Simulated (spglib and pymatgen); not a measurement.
```cif
data_Er4O14Si4
_chemical_formula_sum 'Er4 Si4 O14'
_space_group_name_H-M_alt 'P21/c'
_space_group_IT_number 14
_space_group_name_Hall '-P 2ybc'
_cell_length_a 4.69762
_cell_length_b 10.71354
_cell_length_c 5.52494
_cell_angle_alpha 90.000
_cell_angle_beta 96.133
_cell_angle_gamma 90.000
loop_
_atom_site_label
_atom_site_type_symbol
_atom_site_symmetry_multiplicity
_atom_site_Wyckoff_symbol
_atom_site_fract_x
_atom_site_fract_y
_atom_site_fract_z
_atom_site_occupancy
Er1 Er 4 e 0.11026 0.15077 0.40689 1
Si1 Si 4 e 0.63980 0.38715 0.35457 1
O1 O 4 e 0.38007 0.29646 0.24520 1
O2 O 4 e 0.87720 0.18378 0.04085 1
O3 O 2 b 0.50000 0.50000 0.50000 1
O4 O 4 e 0.79571 0.44905 0.13158 1
```

Do the factor-group analysis of the Γ-point phonons.

Point group 2/m, 22 atoms in the primitive cell, 66 modes. Γ = 15Ag + 15Bg + 18Au + 18Bu. Acoustic: Au + 2Bu. IR active: 17Au + 16Bu. Raman active: 15Ag + 15Bg. Silent: none. (Labels as in phonopy's character tables, standard setting.)

Structure: Materials Project mp-7624, relaxed with DFT. Worked out with spglib and pymatgen to 0.01 Å.
